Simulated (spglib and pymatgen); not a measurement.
Simulated powder pattern, Cu Kα1, λ = 1.54056 Å (kinematic, ideal powder, no thermal factors, no anomalous dispersion; the 14 strongest lines at most, above 1 %, up to 2θ = 90°):

```json
[
 {"2θ (°)": "19.73", "I/Imax (%)": "38"},
 {"2θ (°)": "30.39", "I/Imax (%)": "100"},
 {"2θ (°)": "30.56", "I/Imax (%)": "10"},
 {"2θ (°)": "32.91", "I/Imax (%)": "15"},
 {"2θ (°)": "36.35", "I/Imax (%)": "20"},
 {"2θ (°)": "41.70", "I/Imax (%)": "17"},
 {"2θ (°)": "45.52", "I/Imax (%)": "7.6"},
 {"2θ (°)": "48.20", "I/Imax (%)": "12"},
 {"2θ (°)": "49.84", "I/Imax (%)": "30"},
 {"2θ (°)": "52.36", "I/Imax (%)": "13"},
 {"2θ (°)": "57.20", "I/Imax (%)": "17"},
 {"2θ (°)": "61.75", "I/Imax (%)": "27"},
 {"2θ (°)": "63.24", "I/Imax (%)": "12"},
 {"2θ (°)": "81.23", "I/Imax (%)": "12"}
]
```

**Question.** Pick the candidate that matches the pattern.
(A) LuVO4, I4₁/a, origin choice 1 (No. 88), a = b = 4.9385 Å, c = 10.8784 Å, α = β = γ = 90.00°
(B) RbLuO2, R-3m, hexagonal axes (No. 166), a = b = 3.3770 Å, c = 19.4229 Å, α = β = 90.00°, γ = 120.00°
(C) VBiO4, I4₁/a, origin choice 1 (No. 88), a = b = 5.1221 Å, c = 11.5921 Å, α = β = γ = 90.00°
(D) VBiO4, C2/c (No. 15), a = 7.3379 Å, b = 11.7477 Å, c = 5.1774 Å, α = γ = 90.00°, β = 134.88°

**Answer.** A, LuVO4, I4₁/a, origin choice 1 (No. 88), a = b = 4.9385 Å, c = 10.8784 Å, α = β = γ = 90.00°

Other candidates: RbLuO2, DFT-relaxed, Materials Project mp-7480; VBiO4, DFT-relaxed, Materials Project mp-23044; VBiO4, DFT-relaxed, Materials Project mp-23506.

Structure: Materials Project mp-19295, relaxed with DFT. Worked out with spglib and pymatgen to 0.01 Å.
